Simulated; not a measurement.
C4H8O2, triplet, at a GFN2-xTB geometry (a higher spin typed on purpose: for a closed-shell molecule this is an excited state). Base run: CCSD(T)/STO-3G.

The input:
Input for the program:
```yaml
crystal:
  periodic: [false, false, false]
  atoms:
    - {symbol: C, position_ang: [1.97460006, -0.42402231, 0.19921312]}
    - {symbol: C, position_ang: [1.32105935, 0.81273307, -0.37683508]}
    - {symbol: O, position_ang: [0.00391045, 0.56355399, -0.79629977]}
    - {symbol: C, position_ang: [-0.81862506, 0.08095016, 0.24494386]}
    - {symbol: C, position_ang: [-2.25322618, -0.06597903, -0.22224566]}
    - {symbol: O, position_ang: [-0.36443172, -0.89679371, 1.01221865]}
    - {symbol: H, position_ang: [1.13097277, -0.86149114, 0.84293700]}
    - {symbol: H, position_ang: [2.19306428, -1.17756091, -0.55215431]}
    - {symbol: H, position_ang: [2.83266766, -0.21297895, 0.82721476]}
    - {symbol: H, position_ang: [1.33261336, 1.62935912, 0.36229775]}
    - {symbol: H, position_ang: [1.83907623, 1.15372585, -1.28135771]}
    - {symbol: H, position_ang: [-2.89229409, -0.19443300, 0.64689246]}
    - {symbol: H, position_ang: [-2.37515434, -0.93085674, -0.88206357]}
    - {symbol: H, position_ang: [-2.51962465, 0.83806232, -0.76157504]}
basis:
  gaussian:
    orbitals: STO-3G
magnetization: {spin_polarized: true, initial_magnetization: 2}
correlation: {method: ccsd_t}
```

The base run was repeated with changes; each row names its change, and settings that it needs were set with it.

```csv
change,ΔE vs base (kcal/mol),MP2 correlation (Eh),CC correlation without the perturbative part (Eh),basis functions
base,0.000,-0.24808,-0.32798,38
method = mp2,53.19,-0.24808,-,38
accuracy = high,-0.022,-0.24808,-0.32798,38
"fitting = cc-pVTZ-JKFIT (mean field), cc-pVTZ-RIFIT (correlation)",0.002,-0.24806,-0.32795,38
reference functional = pbe0,0.90,-,-0.35287,38
diis_vectors = 2,-0.001,-0.24808,-0.32798,38
diis_vectors = 4,0.000,-0.24808,-0.32798,38
method = ccsd,3.05,-0.24808,-0.32798,38
lower_state_search = off,0.000,-0.24808,-0.32798,38
method = rpa,-0.73,-,-,38
```
